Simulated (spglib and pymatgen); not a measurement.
Here is the system:

```xyz
9
Lattice="5.8695 0.0000 0.0000 0.0000 5.8695 0.0000 0.0000 0.0000 5.8695" Properties=species:S:1:pos:R:3 pbc="T T T"
Na     2.9347     2.9347     2.9347
Mn     0.0000     0.0000     0.0000
Cu     0.0000     2.9347     0.0000
Cu     2.9347     0.0000     0.0000
Cu     0.0000     0.0000     2.9347
Se     1.3560     1.3560     1.3560
Se     1.3560     4.5135     4.5135
Se     4.5135     4.5135     1.3560
Se     4.5135     1.3560     4.5135
```

Task: What is the symmetry of this crystal? Give space group, standard cell and sites.

Result: Cubic, point group -43m, Pearson symbol cP9; the primitive cell holds 9 atoms. Sites, in one of the equivalent choices of origin:

Space group P-43m (No. 215); a = 5.869 Å, b = 5.869 Å, c = 5.869 Å, α = 90.00°, β = 90.00°, γ = 90.00°

```tsv
atom	site	symmetry	x	y	z
Na	1b	-43m	0.5000	0.5000	0.5000
Mn	1a	-43m	0.0000	0.0000	0.0000
Cu	3d	-42.m	0.0000	0.0000	0.5000
Se	4e	.3m	0.2310	0.2310	0.2310
```

Coordinates from mp-1179864 of the Materials Project (computed, not measured). Analysis: spglib and pymatgen, 0.01 Å.
